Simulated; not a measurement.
The compound is CuSe2 (1T sheet).

The cell holds 3 atoms: 1 Cu and 2 Se. Cell: a = 3.451 Å, b = 3.451 Å, c = 29.782 Å, α = 90.0°, β = 90.0°, γ = 120.0°. Vacuum lies along c.

```xyz
3
Lattice="-2.4402 2.4402 0.0000 0.0000 -2.4402 2.4402 17.1947 17.1947 17.1947" Properties=species:S:1:pos:R:3
Cu    5.4822    5.4822    5.4822
Se    5.5040    5.5040    7.9442
Se    3.0202    5.4604    5.4604
```

The structure was relaxed with PBE. The structure was generated from a model, not taken from a measurement. The runs that relaxed it are not among those shown. The program's search for lower electronic states was switched off, so nothing shows that the state found is the lowest. PAW set soft_2, made with PBE.

A constrained-RPA run (non-magnetic PBE; Cu d + anion p, bands v10 to c1, 6×6×1 mesh, medium accuracy) builds 11 functions on bands 7.3 eV wide, with 19.0 electrons in the window. The bare on-site interaction is 27.4 eV and the bare J 0.95 eV.

Question: Estimate U, U′ and J.

On the Cu d shell, U = 9.80 eV (36 % of the bare value), U′ = 8.22 eV, J = 0.79 eV.

The parent state is non-magnetic and the interaction static (zero frequency); U depends on the window and the orbitals, so it belongs to this model alone. A window that holds the anion p bands defines a model with explicit ligands; its U belongs to that model and is not the U of DFT+U.

Measured cost: 8.6 min on 8 threads of Arm Neoverse V2, shared host (SCF and constrained RPA, PBE, CuSe2, 3 atoms, k-mesh 12×12×1, cutoff 420 eV, screening k-mesh 6×6×1).

[Paths, hosts, dates, memory and timing lines, banners, echoed tables and standing remarks are left out of the program output.]

[Logs are printed without paths, hosts, clocks, repeated set-up lines and the standing remarks that a program may print on its own settings, such as how far it seeks lower states.]

[Runs of the session that timed out or met a known fault of the program may be left out.]

[Hosts, paths, dates, database ids (printed as entryN), source tags and the programs' standing remarks are cut or masked in the printed files.]
